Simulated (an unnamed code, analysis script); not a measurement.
```
Energy of spin spirals in a free-standing square Fe monolayer, spacing 2.52 Å
1.0
     2.52000    0.00000    0.00000
     0.00000    2.52000    0.00000
     0.00000    0.00000   14.00000
Fe
1
Direct
  0.00000 0.00000 0.50000
# method: PBE, PAW set soft_1; spin spirals by the generalised Bloch theorem, no spin–orbit coupling (and 2 further levels or steps)
# program: the unnamed code and analysis script 1
# settings of one run: cutoff 420 eV, 20×20×1 k-mesh, Fermi-Dirac occupations, smearing width 0.05 eV, cone angle 90 °, wavevectors 13, starting moments 2.99 μB
# notes: The fit misses by 0.19 % of the energy range, so the shells describe the path well, though few points can’t fix distant couplings. In a sheet or chain isotropic couplings alone give no order above 0 K (Mermin and Wagner), so the mean-field number is only an energy scale. The cell was taken as built, with atoms unrelaxed. In doubt: the program’s search for lower states was switched off, so a lower magnetic state than those reached may exist.
# lowest point of the path: q = 0
# highest point: 313 meV a magnetic atom
# J of the nearest shell: 41.3 meV
# mean-field temperature: 1015 K
```

Measured cost of this study's runs, whether or not they are used above (unnamed code, Fe, 1 atom, cutoff 420 eV), on shared hosts:

| run | level | k-mesh | hardware | runs | wall time |
| --- | --- | --- | --- | --- | --- |
| SCF | PBE, spin-polarised | 9×9×1 | 4 threads of Arm Neoverse V1 | 1 | 2 s |
| SCF, from a saved state | PBE, spin-polarised | 21×21×1 | 4 threads of Arm Neoverse V1 | 1 | 2 s |
| SCF, from a saved state | PBE, spin spiral | 20×20×1 | 1 thread of Arm Neoverse V1 | 13 | 24 s to 3.3 min each |

Each time is that of one step. Some steps read the files of earlier runs, which need not all be listed here.

[Logs and program files are shortened in this print: banners, set-up blocks, solver, clock and traceback lines can be left out without a mark of their own.]

[Logs are printed without paths, hosts, clocks, repeated set-up lines and the standing remarks that a program may print on its own settings, such as how far it seeks lower states.]

[Hosts, paths, dates, database ids (printed as entryN), source tags and the programs' standing remarks are cut or masked in the printed files.]
